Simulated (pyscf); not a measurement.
**Four-centre exchange: `[CH3][CH2][O][Si]([OH])([OH])[OH]` + `[OH2]` → `[OH][Si]([OH])([OH])[OH]` + `[CH3][CH2][OH]`**

Gas phase, singlet surface, charge 0. Bonds broken: Si1–O2, O16–H17. Bonds formed: Si1–O16, O2–H17. Single points on ωB97X-D3(BJ)/def2-SVP structures (PySCF, gas phase).

Transition state (Å):

```xyz
18

Si     0.5550     0.2209    -0.4271
O     -0.8243    -0.9126    -0.0965
C     -2.1861    -0.5366     0.1564
C     -2.3213     0.2204     1.4643
O      0.8712     1.2470     0.8468
O     -0.4491     1.1764    -1.3754
O      1.7267    -0.0804    -1.5847
H     -2.7772    -1.4658     0.1538
H     -2.4843     0.0824    -0.6997
H     -3.3741     0.4974     1.6310
H     -1.7133     1.1367     1.4416
H     -1.9915    -0.3971     2.3157
H      1.3664     0.7900     1.5360
H      0.0390     1.7124    -2.0066
H      2.5490    -0.4448    -1.2448
O      1.2095    -1.2525     0.6937
H     -0.1004    -1.4331     0.5707
H      1.6848    -1.9559     0.2359
```

One imaginary mode, 804i cm⁻¹; descent along it reached the two sides named, in the forms told below.

```
bond     change  reactant side (Å)  saddle  product side
-------  ------  -----------------  ------  ------------
Si1–O2   breaks              1.670   1.816           3.2
O16–H17  breaks              0.976   1.328         1.954
Si1–O16   forms                2.9   1.964         1.674
O2–H17    forms              1.950   1.114         0.973
```

Electronic energies relative to the separated reactants (eV):

| level | barrier | reaction energy | reverse barrier |
|---|---|---|---|
| ωB97X-D3(BJ)/def2-TZVP | 0.92 | +0.03 | 0.89 |
| PBE/def2-TZVP | 0.80 | -0.08 | 0.87 |
| r²SCAN/def2-TZVP | 0.80 | -0.04 | 0.84 |
| B3LYP-D3(BJ)/def2-TZVP | 0.94 | +0.01 | 0.93 |
| PBE0-D3(BJ)/def2-TZVP | 0.83 | -0.01 | 0.85 |
| M06-2X/def2-TZVP | 0.87 | 0.00 | 0.88 |
| ωB97M-D3(BJ)/def2-TZVP | 0.90 | -0.01 | 0.91 |
| HF/def2-TZVP | 1.76 | -0.08 | 1.84 |

With ωB97M-D3(BJ)/def2-TZVP energies and thermal terms (ideal gas, 1 atm, RRHO with modes under 100 cm⁻¹ raised to 100, one conformer, R ln 2 for chiral ones without a mode under 150 cm⁻¹), in eV:

```tsv
T (K)	ΔH‡	ΔG‡	ΔH	ΔG
298	0.89	1.42	0.00	-0.07
600	0.88	1.96	-0.01	-0.13
900	0.90	2.49	-0.01	-0.19
1200	0.93	3.02	-0.01	-0.25
```

On the reactant side the descent ends in a bound adduct (not fully relaxed), 0.36 eV under the separated species and 1.27 eV under the saddle at ωB97X-D3(BJ)/def2-TZVP. On the product side the descent ends in a bound adduct (not fully relaxed), 0.45 eV under the separated species and 1.34 eV under the saddle at ωB97X-D3(BJ)/def2-TZVP. One saddle was located; it need not be the lowest between these sides.
